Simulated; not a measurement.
## CoSi: a form to analyse

CoSi: orthorhombic, a = 2.6263 Å, b = 8.8025 Å, c = 3.8603 Å, α = 90.00°, β = 90.00°, γ = 90.00°.

Task: Give the spacings of the planes (-1 1 1) and (-1 1 2) and the angle between them.

Result: d(-1 1 1) = 2.108 Å, d(-1 1 2) = 1.532 Å, angle between normals 19.4°; both lie in the zone [110].

Task: Give the spacings of the planes (2 1 -1) and (-2 1 1) and the angle between them.

Result: d(2 1 -1) = 1.231 Å, d(-2 1 1) = 1.231 Å, angle between normals 163.9°; both lie in the zone [102].

Task: Compute d for (3 -1 0) and (1 2 -2) and their interplanar angle.

Result: d(3 -1 0) = 0.871 Å, d(1 2 -2) = 1.466 Å, angle between normals 58.5°; both lie in the zone [267].

Cell and atoms are relaxed ones (PBE, not spin-polarised, no dispersion term). The cell is a decorated prototype, which may or may not be a known phase. Worked out with spglib and pymatgen to 0.01 Å.
